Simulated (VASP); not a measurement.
# TePtS with vdW-DF2: from relaxation to properties

What structure does TePtS take at this level, and what are its properties? The steps: rough relaxation of the start cell, relaxing cell and atoms (vdW-DF2), single point with fields (vdW-DF2), bands along the symmetry lines (vdW-DF2), density of states (vdW-DF2), band structure (r2SCAN) and optical spectrum (vdW-DF2). The cell is invented: it takes the structure of COD entry 9009116, Te2Pt (space group 164 there), with some of its atoms replaced by other elements, volume scaled by an estimate. It may not be a known or stable phase.

Method: vdW-DF2; plane waves and PAW (Pt, Te, S), in the first sound run; inputs show where later runs differ, in VASP 6.6.1.

### Step 1. The structure

Before any relaxation, the start is as follows. The structure is trigonal, space group P3m1 (No. 156). The conventional cell has a = 3.835 Å, b = 3.835 Å, c = 4.974 Å, α = 90.00°, β = 90.00°, γ = 120.00°. Pt has 3 S at 2.54 Å and 3 Te at 2.54 Å nearest. Te has 3 Pt at 2.54 Å nearest. Nearest to S lie 3 Pt at 2.54 Å. It derives from Te2Pt. it takes the structure of COD entry 9009116, Te2Pt (space group 164 there), with some of its atoms replaced by other elements, volume scaled by an estimate. Farther neighbours and most contacts between anions are not listed.

Coordinates:

```xyz
3
Lattice="3.8347 0.0000 0.0000 -1.9173 3.3209 0.0000 0.0000 0.0000 4.9736" Properties=species:S:1:pos:R:3 pbc="T T T"
Pt    0.0000    0.0000    0.0000
Te    1.9173    1.1070    3.7302
S     0.0000    2.2140    1.2434
```

### Step 2. Rough relaxation of the start cell

The start is only an estimate, so a cheap relaxation brings it near a minimum before any careful run. vdW-DF2 was tuned for molecules and tends to expand solids. LUSE_VDW switches on a nonlocal correlation term for dispersion.

File INCAR:

```
SYSTEM = TePtS
PREC = Normal
ENCUT = 400
EDIFF = 1E-05
NELM = 60
ISMEAR = 0
SIGMA = 0.05
LREAL = .FALSE.
ALGO = Fast
GGA = ML
AGGAC = 0
LUSE_VDW = .TRUE.
ZAB_VDW = -1.8867
LASPH = .TRUE.
NBANDS = 17
LORBIT = 11
LWAVE = .FALSE.
LCHARG = .FALSE.
IBRION = 2
NSW = 40
ISIF = 3
EDIFFG = -0.04
```

File POSCAR:

```
TePtS
1.0
    3.8346860000      0.0000000000      0.0000000000
   -1.9173430000      3.3209350000      0.0000000000
    0.0000000000      0.0000000000      4.9736160000
Pt Te S
1 1 1
Direct
    0.0000000000      0.0000000000      0.0000000000
    0.6666666700      0.3333333300      0.7500000000
    0.3333333300      0.6666666700      0.2500000000
```

File KPOINTS:

```
Automatic mesh
0
Gamma
5 5 4
0 0 0
```

The projector-augmented-wave data sets are Pt, Te and S (PBE family, release 64).

On the command line:

```console
$ mpirun -np 1 vasp_std
```

The log of the run:

```text
[banner, memory and clock lines left out]
running    1 mpi-ranks, on    1 nodes
 distrk:  each k-point on    1 cores,    1 groups
 distr:  one band on    1 cores,    1 groups

 POSCAR found type information on POSCAR PtTeS
 POSCAR found :  3 types and       3 ions
|                                                                             |
|               ----> ADVICE to this user running VASP <----                  |
|                                                                             |
|     You have switched on vdW-DFT.                                           |
|     This routine was written and supplied by Jiri Klimes. We recommend      |
|     that you carefully read and cite the following publications:            |
|       J. Klimes, D.R. Bowler, A. Michelides                                 |
|          J. Phys.: Cond Matt. 22 022201 (2010)                              |
|       J. Klimes, D.R. Bowler, A. Michelides                                 |
|          Phys. Rev. B. 83, 195131 (2011)                                    |
|     and references therein.                                                 |
|                                                                             |

|                                                                             |
|               ----> ADVICE to this user running VASP <----                  |
|                                                                             |
|     You enforced a specific xc type in the INCAR file but a different       |
|     [... a line on the potential file left out ...]
|     I HOPE YOU KNOW WHAT YOU ARE DOING!                                     |
|                                                                             |

 LDA part: xc-table for (Slater+PW92), standard interpolation
 POSCAR, INCAR and KPOINTS ok, starting setup
 FFT: planning ... GRIDC
 FFT: planning ... GRID_SOFT
 FFT: planning ... GRID
 WAVECAR not read
 entering main loop
       N       E                     dE             d eps       ncg     rms          rms(c)
DAV:   1     0.987922681518E+02    0.98792E+02   -0.85007E+03   594   0.905E+02
DAV:   2    -0.352018054003E+01   -0.10231E+03   -0.99552E+02   756   0.191E+02
DAV:   3    -0.725435530197E+01   -0.37342E+01   -0.37158E+01   692   0.391E+01
DAV:   4    -0.729844348336E+01   -0.44088E-01   -0.44077E-01   825   0.462E+00
DAV:   5    -0.729907344768E+01   -0.62996E-03   -0.62994E-03   772   0.432E-01    0.142E+01
RMM:   6    -0.645595241089E+01    0.84312E+00   -0.40416E+00   578   0.116E+01    0.954E+00
RMM:   7    -0.623079575880E+01    0.22516E+00   -0.54564E-01   578   0.477E+00    0.512E+00
RMM:   8    -0.621978033858E+01    0.11015E-01   -0.70043E-02   578   0.207E+00    0.973E-01
RMM:   9    -0.622124947651E+01   -0.14691E-02   -0.16729E-02   581   0.977E-01    0.239E-01
RMM:  10    -0.622145871494E+01   -0.20924E-03   -0.25475E-03   594   0.373E-01    0.134E-01
RMM:  11    -0.622157735795E+01   -0.11864E-03   -0.75386E-04   579   0.199E-01    0.427E-02
RMM:  12    -0.622158866264E+01   -0.11305E-04   -0.16119E-04   593   0.851E-02    0.315E-02
RMM:  13    -0.622159093556E+01   -0.22729E-05   -0.35569E-05   478   0.422E-02
   1 F= -.62215909E+01 E0= -.62207550E+01  d E =-.622159E+01
 curvature:   0.00 expect dE= 0.000E+00 dE for cont linesearch  0.000E+00
 trial: gam= 0.00000 g(F)=  0.736E+00 g(S)=  0.273E+01 ort = 0.000E+00 (trialstep = 0.100E+01)
 search vector abs. value=  0.346E+01
 bond charge predicted
       N       E                     dE             d eps       ncg     rms          rms(c)
DAV:   1    -0.231749891270E+02   -0.16953E+02   -0.43252E+02   582   0.143E+02    0.577E+01
RMM:   2    -0.962560841018E+01    0.13549E+02   -0.41430E+01   578   0.432E+01    0.282E+01
RMM:   3    -0.715468390336E+01    0.24709E+01   -0.39435E+00   578   0.127E+01    0.165E+01
RMM:   4    -0.638264275587E+01    0.77204E+00   -0.99451E-01   578   0.620E+00    0.166E+01
RMM:   5    -0.618970947760E+01    0.19293E+00   -0.55050E-01   578   0.371E+00    0.104E+01
RMM:   6    -0.593027198899E+01    0.25944E+00   -0.48287E-01   578   0.347E+00    0.244E+00
RMM:   7    -0.593103040264E+01   -0.75841E-03   -0.70339E-02   578   0.162E+00    0.171E+00
RMM:   8    -0.593530795608E+01   -0.42776E-02   -0.12962E-02   578   0.741E-01    0.150E+00
RMM:   9    -0.593203491872E+01    0.32730E-02   -0.98817E-03   579   0.574E-01    0.346E-01
RMM:  10    -0.593206276631E+01   -0.27848E-04   -0.22087E-03   600   0.273E-01    0.180E-01
RMM:  11    -0.593210317990E+01   -0.40414E-04   -0.44152E-04   596   0.126E-01    0.161E-01
RMM:  12    -0.593208941097E+01    0.13769E-04   -0.16310E-04   566   0.745E-02    0.135E-01
RMM:  13    -0.593205835489E+01    0.31056E-04   -0.29274E-04   576   0.950E-02    0.787E-02
RMM:  14    -0.593205637896E+01    0.19759E-05   -0.69787E-05   540   0.561E-02
   2 F= -.59320564E+01 E0= -.59306088E+01  d E =0.289535E+00
[... from here on, the cycles between the ionic steps are left out ...]
   3 F= -.68257595E+01 E0= -.68243975E+01  d E =-.604169E+00
   4 F= -.68282505E+01 E0= -.68269176E+01  d E =-.606660E+00
   5 F= -.68284586E+01 E0= -.68271435E+01  d E =-.606868E+00
   6 F= -.68379376E+01 E0= -.68367387E+01  d E =-.947900E-02
   7 F= -.68405460E+01 E0= -.68394027E+01  d E =-.120874E-01
   8 F= -.68406827E+01 E0= -.68395486E+01  d E =-.122241E-01
   9 F= -.68433850E+01 E0= -.68424594E+01  d E =-.270230E-02
  10 F= -.68449593E+01 E0= -.68442928E+01  d E =-.427660E-02
  11 F= -.68466400E+01 E0= -.68460642E+01  d E =-.168077E-02
  12 F= -.68472643E+01 E0= -.68467197E+01  d E =-.230505E-02
  13 F= -.68473442E+01 E0= -.68468067E+01  d E =-.238498E-02
  14 F= -.68476885E+01 E0= -.68471537E+01  d E =-.344283E-03
 ZBRENT: can't locate minimum, use default step
 trial-energy change:   -0.000344  1 .order   -0.000335   -0.000374   -0.000295
 step:   2.0600(harm=  2.4527)  dis= 0.00855  next Energy=    -6.848235 (dE=-0.891E-03)
 bond charge predicted
       N       E                     dE             d eps       ncg     rms          rms(c)
DAV:   1    -0.684974072096E+01   -0.20452E-02   -0.11431E-01   583   0.216E+00    0.305E-01
RMM:   2    -0.684871177075E+01    0.10290E-02   -0.93257E-03   578   0.661E-01    0.157E-01
RMM:   3    -0.684830745700E+01    0.40431E-03   -0.12336E-03   578   0.238E-01    0.666E-02
RMM:   4    -0.684824348061E+01    0.63976E-04   -0.32788E-04   578   0.117E-01    0.501E-02
RMM:   5    -0.684823850560E+01    0.49750E-05   -0.73962E-05   558   0.506E-02
  15 F= -.68482385E+01 E0= -.68477074E+01  d E =-.894266E-03
 curvature:  -1.61 expect dE=-0.104E-03 dE for cont linesearch -0.277E-04
 trial: gam=-0.08745 g(F)=  0.513E-05 g(S)=  0.594E-04 ort = 0.131E-03 (trialstep = 0.824E+00)
 search vector abs. value=  0.493E-04
 reached required accuracy - stopping structural energy minimisation
```

It took 3.3 min on 1 MPI rank of AMD EPYC 7R43, shared host; peak memory 0.21 GiB.

Lines that name or quote the potential files are left out of all logs, and their timing lines are given in words.

From OUTCAR (step 2):

```text
ion  position               nearest neighbor table
   1  0.000  0.000  0.000-   3 2.54   2 2.54   3 2.54   2 2.54   2 2.54   3 2.54
   2  0.667  0.333  0.750-   1 2.54   1 2.54   1 2.54
   3  0.333  0.667  0.250-   1 2.54   1 2.54   1 2.54

  LATTYP: Found a hexagonal cell.
 ALAT       =     3.8346860000
 C/A-ratio  =     1.2970073691

 Subroutine GETGRP returns: Found  6 space group operations
 (whereof  6 operations were pure point group operations)

The static configuration has the point symmetry C_3v.

 Found     17 irreducible k-points:

   k-points           NKPTS =     17   k-points in BZ     NKDIM =     17   number of bands    NBANDS=     17

   dimension x,y,z NGX =    20 NGY =   20 NGZ =   24
   dimension x,y,z NGXF=    40 NGYF=   40 NGZF=   48

   ENCUT  =  400.0 eV  29.40 Ry    5.42 a.u.   6.25  6.25  8.11*2*pi/ulx,y,z

   NELECT =      22.0000    total number of electrons

 k-points in reciprocal lattice and weights: Automatic mesh
   0.00000000  0.00000000  0.00000000       0.010
   0.20000000 -0.00000000  0.00000000       0.060
   0.40000000  0.00000000  0.00000000       0.060
   0.20000000  0.20000000  0.00000000       0.060
   0.40000000  0.20000000  0.00000000       0.060
   0.00000000  0.00000000  0.25000000       0.020
   0.20000000 -0.00000000  0.25000000       0.060
   0.00000000  0.20000000  0.25000000       0.060
   0.40000000  0.00000000  0.25000000       0.060
[...]
0.20000000  0.20000000  0.50000000       0.060
   0.40000000  0.20000000  0.50000000       0.060

 average (electrostatic) potential at core
       1 -69.0500       2 -89.4855       3 -85.4429

 E-fermi :   6.2776

 k-point     1 :       0.0000    0.0000    0.0000
  band No.  band energies     occupation
    ...
      6       2.9899      2.00000
      7       2.9899      2.00000
      8       3.9797      2.00000
      9       5.3901      2.00000
     10       5.3901      2.00000
     11       6.5932      0.00000
     12       7.4988      0.00000
     13       7.4988      0.00000
     14       9.4052      0.00000
     15      10.7390      0.00000
    ...

 k-point     2 :       0.2000   -0.0000    0.0000
  band No.  band energies     occupation
    ...
      7       2.8257      2.00000
      8       3.4776      2.00000
      9       4.5558      2.00000
     10       4.9638      2.00000
     11       5.6058      2.00000
     12       7.3670      0.00000
     13       7.6304      0.00000
     14      10.5338      0.00000
     15      11.6282      0.00000
     16      13.2613      0.00000
    ...

 k-point     3 :       0.4000    0.0000    0.0000
  band No.  band energies     occupation
    ...
      7       2.9649      2.00000
      8       3.2156      2.00000
      9       3.7857      2.00000
     10       3.9193      2.00000
     11       4.1485      2.00000
     12       6.8729      0.00000
     13       7.9879      0.00000
     14      10.2057      0.00000
     15      12.1541      0.00000
     16      12.9266      0.00000
    ...

Total vdW correction in eV:      3.4890045

  Total        0.0395465      0.0395465      0.0237931      0.0000000      0.0000000      0.0000000
  in kB        0.8622406      0.8622403      0.5187654      0.0000000      0.0000000      0.0000000
  external PRESSURE =       0.7477488 kB  Pullay stress =       0.0000000 kB

  energy-cutoff  :      400.00
  volume of cell :       73.48
      direct lattice vectors                 reciprocal lattice vectors
     3.972070733  0.000000000  0.000000000     0.251757853  0.145352487 -0.000000000
    -1.986035367  3.439913618  0.000000000    -0.000000000  0.290704974 -0.000000000
     0.000000000  0.000000000  5.378063346    -0.000000000 -0.000000000  0.185940540

 POSITION                                       TOTAL-FORCE (eV/Angst)
 -----------------------------------------------------------------------------------
      0.00000      0.00000      0.07469        -0.000000     -0.000000     -0.004820
      1.98604      1.14664      3.99049         0.000000      0.000000      0.008392
     -0.00000      2.29328      1.31289        -0.000000     -0.000000     -0.003572
 -----------------------------------------------------------------------------------
    total drift:                                0.000004     -0.000001     -0.002374

  FREE ENERGIE OF THE ION-ELECTRON SYSTEM (eV)
  ---------------------------------------------------
  free  energy   TOTEN  =        -6.8482385056 eV

  energy  without entropy=       -6.8471763571  energy(sigma->0) =       -6.84770743

Total vdW correction in eV:      3.4888980

 reached required accuracy - stopping structural energy minimisation

 total charge
# of ion       s       p       d       tot
------------------------------------------
    1        0.637   0.515   7.986   9.138
    2        1.437   1.834   0.055   3.326
    3        1.380   2.257   0.000   3.637
--------------------------------------------------
tot          3.453   4.606   8.041  16.100

[... 3 further parts left out ...]
```

CONTCAR:

```
TePtS
   1.00000000000000
     3.9720707333173215    0.0000000000000000    0.0000000000000000
    -1.9860353666586608    3.4399136181621115    0.0000000000000001
     0.0000000000000000    0.0000000000000001    5.3780633458617189
  Pt              Te              S
     1     1     1
Direct
     0.0000000000000000    0.0000000000000000    0.0138872178635619
     0.6666666699999979    0.3333333300000021    0.7419931656072623
     0.3333333300000021    0.6666666699999979    0.2441196165291757
```

The k-mesh is coarse for a metal. This relaxation is a rough one on cheap settings, only to bring the start near its minimum. The PAW data sets were made with PBE, which is usual practice but a small mismatch for other functionals. After so large a change of volume the plane waves of the start cell no longer fit, so the final stress carries a basis-set error. The run keeps the 6 symmetry operations of its start, so it cannot find a distortion of lower symmetry.

Relaxation path:

| step | energy less that of the first step (eV) | largest force (eV/Å) | pressure (GPa) | volume (Å³) |
| --- | --- | --- | --- | --- |
| 1 | 0.0000 | 2.9916 | 18.92 | 63.34 |
| 2 | 0.2895 | 1.6220 | -11.47 | 89.04 |
| 3 | -0.6042 | 0.2416 | -1.15 | 73.03 |
| 4 | -0.6067 | 0.2801 | -0.48 | 72.50 |
| 5 | -0.6069 | 0.3106 | -0.20 | 72.29 |
| 6 | -0.6163 | 0.1010 | 0.09 | 72.10 |
| 7 | -0.6190 | 0.0999 | 0.28 | 71.96 |
| 8 | -0.6191 | 0.1222 | 0.35 | 71.93 |
| 9 | -0.6218 | 0.1437 | 0.00 | 72.43 |
| 10 | -0.6234 | 0.1874 | -0.49 | 73.21 |
| 11 | -0.6250 | 0.1198 | -0.19 | 73.18 |
| 12 | -0.6257 | 0.0827 | 0.05 | 73.15 |
| 13 | -0.6258 | 0.0753 | 0.11 | 73.14 |
| 14 | -0.6261 | 0.0487 | 0.14 | 73.23 |
| 15 | -0.6266 | 0.0084 | 0.07 | 73.48 |

```
conventional cell, symmetrised  before  after   change
                         a (Å)   3.835  3.972   +3.6 %
                         b (Å)   3.835  3.972   +3.6 %
                         c (Å)   4.974  5.378   +8.1 %
              volume (Å³/atom)   21.11  24.49  +16.0 %
```

The atoms that moved most (Å, as changes of fractional coordinates times the final cell):

```
atom     dx     dy      dz  length
 Pt1  0.000  0.000   0.075   0.075
 Te2  0.000  0.000  -0.043   0.043
  S3  0.000  0.000  -0.032   0.032
```

Final coordinates:

```xyz
3
Lattice="3.9721 0.0000 0.0000 -1.9860 3.4399 0.0000 0.0000 0.0000 5.3781" Properties=species:S:1:pos:R:3 pbc="T T T"
Pt    0.0000    0.0000    0.0747
Te    1.9860    1.1466    3.9905
S     0.0000    2.2933    1.3129
```

This step gave:

* electrons: 22
* bands: 17
* irreducible k-points: 17
* symmetry operations: 6
* free energy (TOTEN): -6.848 eV
* energy at zero smearing: -6.848 eV
* Fermi energy: 6.278 eV
* pressure: 0.07477 GPa
* metallic: yes
* SCF cycles over all ionic steps: 101

It ends with a largest force of 0.008 eV/Å and a pressure of 0.07 GPa.

[end of part 1 of 4]

[Lines on the potential files, build, host, timing and source positions are cut from VASP's logs without a mark.]

[Logs are printed without paths, hosts, clocks, repeated set-up lines and the standing remarks that a program may print on its own settings, such as how far it seeks lower states.]

[Hosts, paths, dates, database ids (printed as entryN), source tags and the programs' standing remarks are cut or masked in the printed files.]

[A measured line is paired with the nearest computed mode of its activity, which favours agreement.]

[In band tables of VASP the shares of atoms and orbitals are scaled to a sum of 1 inside the atoms' spheres.]
